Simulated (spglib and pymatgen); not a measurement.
Space group Pm-3m (No. 221); a = b = c = 4.061 Å, α = β = γ = 90.00°

| atom | site | symmetry | x | y | z |
|---|---|---|---|---|---|
| Sc | 1a | m-3m | 0.0000 | 0.0000 | 0.0000 |
| Ru | 3c | 4/mm.m | 0.0000 | 0.5000 | 0.5000 |
| C | 1b | m-3m | 0.5000 | 0.5000 | 0.5000 |

Q: Expand the sites to the full conventional cell.

A: 5 atoms, in fractional coordinates:

```json
[
 {"atom": "Sc", "x": "0.0000", "y": "0.0000", "z": "0.0000"},
 {"atom": "Ru", "x": "0.0000", "y": "0.5000", "z": "0.5000"},
 {"atom": "Ru", "x": "0.5000", "y": "0.0000", "z": "0.5000"},
 {"atom": "Ru", "x": "0.5000", "y": "0.5000", "z": "0.0000"},
 {"atom": "C", "x": "0.5000", "y": "0.5000", "z": "0.5000"}
]
```

The structure is the DFT-relaxed one (GGA, GGA+U or r2SCAN) of Materials Project entry mp-7130. Analysis: spglib and pymatgen, 0.01 Å.
